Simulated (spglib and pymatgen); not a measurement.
Space group P4/nmm, origin choice 1 (No. 129); a = b = 4.978 Å, c = 12.317 Å, α = β = γ = 90.00°

```json
[
 {"atom": "Ba", "site": "2c", "symmetry": "4mm", "x": "0.5000", "y": "0.0000", "z": "0.2495"},
 {"atom": "Mg", "site": "2c", "symmetry": "4mm", "x": "0.0000", "y": "0.5000", "z": "0.3645"},
 {"atom": "Mg", "site": "2a", "symmetry": "-4m2", "x": "0.0000", "y": "0.0000", "z": "0.0000"},
 {"atom": "Pb", "site": "2b", "symmetry": "-4m2", "x": "0.5000", "y": "0.5000", "z": "0.5000"},
 {"atom": "Pb", "site": "2c", "symmetry": "4mm", "x": "0.0000", "y": "0.5000", "z": "0.1337"}
]
```

List the spots of the zero-order Laue zone for the beam along [211].

one of each Friedel pair, out to 0.77 1/Å (kinematic intensities, thin crystal, no double diffraction; above 0.5 % of the strongest):

| hkl | g (1/Å) | d (Å) | I (%) |
|---|---|---|---|
| 0 1 -1 | 0.217 | 4.615 | 0.5 |
| 1 0 -2 | 0.258 | 3.872 | 31 |
| 1 -1 -1 | 0.295 | 3.385 | 83 |
| 1 1 -3 | 0.374 | 2.672 | 0.8 |
| 0 2 -2 | 0.433 | 2.308 | 1.6 |
| 2 -1 -3 | 0.511 | 1.957 | 73 |
| 2 0 -4 | 0.517 | 1.936 | 23 |
| 1 2 -4 | 0.554 | 1.804 | 0.5 |
| 2 -2 -2 | 0.591 | 1.692 | 1.2 |
| 2 1 -5 | 0.605 | 1.652 | 80 |
| 1 -3 1 | 0.640 | 1.562 | 33 |
| 0 3 -3 | 0.650 | 1.538 | 45 |
| 2 2 -6 | 0.748 | 1.336 | 8.9 |
| 3 -1 -5 | 0.754 | 1.327 | 2.3 |
| 1 3 -5 | 0.754 | 1.327 | 2.3 |
| 3 0 -6 | 0.775 | 1.291 | 7.8 |

The structure is the DFT-relaxed one (GGA, GGA+U or r2SCAN) of Materials Project entry mp-20452. Analysis: spglib and pymatgen, 0.01 Å.
